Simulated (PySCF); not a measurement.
Gas-phase reaction: Sb2 + 6 CH3 = 2 Sb(CH3)3

Energies from PySCF (xtb for GFN2), thermal terms from the rigid-rotor harmonic-oscillator model, ideal gas at 1 bar. † marks an energy on the PBE0/def2-TZVP geometry and frequencies; other levels use their own. MP2 and CCSD(T) freeze the core. Open shells (unrestricted): CH3 (multiplicity 2); the rest are closed-shell singlets. GFN2 has no spin-polarisation term. Sb: scalar-relativistic def2 core potential, no spin-orbit coupling. MP2 isn't extrapolated to the basis-set limit; its ΔH°(298 K) is -995.7 kJ in def2-SVP and -1100.6 kJ in def2-TZVPP. CCSD(T) isn't extrapolated to the basis-set limit. The harmonic model lacks anharmonicity and excited electronic states, which grow with temperature; levels with a mode under 35 cm⁻¹ are left out. Soft modes under 120 cm⁻¹ make the harmonic entropy rough for Sb(CH3)3.

| level | ΔE electronic, kJ | ΔH°(298 K), kJ | ΔS°(298 K), J/K | ΔG°(2000 K), kJ |
|---|---|---|---|---|
| BLYP/def2-TZVP† | -1013 | -940 | -708 | 426 |
| CCSD(T)/def2-SVP† | -1030 | -958 | -708 | 409 |
| GFN2-xTB | -1458 | -1384 | -699 | -30 |
| M06-2X/def2-TZVP† | -1209 | -1137 | -708 | 230 |
| MP2/def2-TZVPP† | -1173 | -1101 | -708 | 266 |
| PBE/def2-TZVP† | -1138 | -1066 | -708 | 301 |
| PBE0/def2-SVP† | -1126 | -1054 | -708 | 313 |
| PBE0/def2-TZVP | -1125 | -1053 | -708 | 314 |
| r2SCAN/def2-TZVP† | -1063 | -990 | -708 | 376 |
| LDA/def2-TZVP† | -1425 | -1353 | -708 | 14 |
| ωB97X-V/def2-TZVP† | -1222 | -1150 | -708 | 217 |
ΔH° is lowest at GFN2-xTB and highest at BLYP/def2-TZVP†. No reference value is set beside these.
